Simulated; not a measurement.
Molecule: BeF (charge +1, singlet). 
Coordinates optimised at B3LYP-D3(BJ)/def2-TZVP:
```
Be
F 1 1.3229
```
Charge +1, spin multiplicity 1.

Basis-set convergence of Hartree-Fock and CCSD correlation energies (hartree) with the program. Cores are frozen in the correlated levels unless marked. No spin-orbit coupling. Non-relativistic.

```csv
basis,functions,E(HF),"E(corr, CCSD)"
def2-SVPD,35,-113.68584,-0.21707
def2-TZVPPD,62,-113.83176,-0.27485
def2-QZVPPD,102,-113.84352,-0.29923
```

Extrapolating the two largest sets (X = 3 and 4) as X^-3: E(corr) = (64·(-0.29923) - 27·(-0.27485))/37 = -0.3170 Eh, an estimate of the basis-set limit. The largest set recovers 94.4 % of it, the smallest 68.5 %.
